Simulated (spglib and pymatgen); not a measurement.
**La$_{3}$Ru in Pnma**

Space group Pnma (No. 62); a = 7.389 Å, b = 10.142 Å, c = 6.605 Å, α = 90.00°, β = 90.00°, γ = 90.00°

| atom | site | symmetry | x | y | z |
|---|---|---|---|---|---|
| La | 8d | 1 | 0.1683 | 0.0692 | 0.1709 |
| La | 4c | .m. | 0.0507 | 0.2500 | 0.6495 |
| Ru | 4c | .m. | 0.3733 | 0.2500 | 0.4451 |

Task: Generate every atomic position in the conventional cell.

Result: 16 atoms, in fractional coordinates:

```json
[
 {"atom": "La", "x": "0.1683", "y": "0.0692", "z": "0.1709"},
 {"atom": "La", "x": "0.1683", "y": "0.4308", "z": "0.1709"},
 {"atom": "La", "x": "0.3317", "y": "0.5692", "z": "0.6709"},
 {"atom": "La", "x": "0.3317", "y": "0.9308", "z": "0.6709"},
 {"atom": "La", "x": "0.6683", "y": "0.0692", "z": "0.3291"},
 {"atom": "La", "x": "0.6683", "y": "0.4308", "z": "0.3291"},
 {"atom": "La", "x": "0.8317", "y": "0.5692", "z": "0.8291"},
 {"atom": "La", "x": "0.8317", "y": "0.9308", "z": "0.8291"},
 {"atom": "La", "x": "0.0507", "y": "0.2500", "z": "0.6495"},
 {"atom": "La", "x": "0.4493", "y": "0.7500", "z": "0.1495"},
 {"atom": "La", "x": "0.5507", "y": "0.2500", "z": "0.8505"},
 {"atom": "La", "x": "0.9493", "y": "0.7500", "z": "0.3505"},
 {"atom": "Ru", "x": "0.1267", "y": "0.7500", "z": "0.9451"},
 {"atom": "Ru", "x": "0.3733", "y": "0.2500", "z": "0.4451"},
 {"atom": "Ru", "x": "0.6267", "y": "0.7500", "z": "0.5549"},
 {"atom": "Ru", "x": "0.8733", "y": "0.2500", "z": "0.0549"}
]
```

Coordinates from mp-1189592 of the Materials Project (computed, not measured). (spglib and pymatgen; tolerance 0.01 Å.)
